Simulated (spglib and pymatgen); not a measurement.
**CaZn(GeO3)2: one structure**

```cif
data_Ca4Ge8O24Zn4
_chemical_formula_sum 'Ca4 Zn4 Ge8 O24'
_space_group_name_H-M_alt 'C2/c'
_space_group_IT_number 15
_space_group_name_Hall '-C 2yc'
_cell_length_a 10.31804
_cell_length_b 9.11141
_cell_length_c 5.51303
_cell_angle_alpha 90.000
_cell_angle_beta 105.506
_cell_angle_gamma 90.000
loop_
_atom_site_label
_atom_site_type_symbol
_atom_site_symmetry_multiplicity
_atom_site_Wyckoff_symbol
_atom_site_fract_x
_atom_site_fract_y
_atom_site_fract_z
_atom_site_occupancy
Ca1 Ca 4 e 0.00000 0.30313 0.25000 1
Zn1 Zn 4 e 0.00000 0.09341 0.75000 1
Ge1 Ge 8 f 0.28430 0.09812 0.22554 1
O1 O 8 f 0.14149 0.47011 0.01634 1
O2 O 8 f 0.36375 0.26057 0.34518 1
O3 O 8 f 0.10847 0.09267 0.13424 1
```

Task: With the formal charges Ca +2, Zn +2, Ge +4, O -2, give the electrostatic site potentials and the Ewald energy per formula unit.

Result: Ewald energy -373.30 eV per CaZn(GeO3)2 (-36018 kJ/mol). Potentials: Ca (4e) -21.34 V, Zn (4e) -27.43 V, Ge (8f) -43.28 V, O (8f at 0.141, 0.470, 0.016) 28.16 V, O (8f at 0.364, 0.261, 0.345) 24.00 V, O (8f at 0.108, 0.093, 0.134) 23.53 V (zero of potential: the cell average). This is the point-charge term alone, without repulsion, polarisation or covalency.

Structure: Materials Project mp-12326, relaxed with DFT. Worked out with spglib and pymatgen to 0.01 Å.
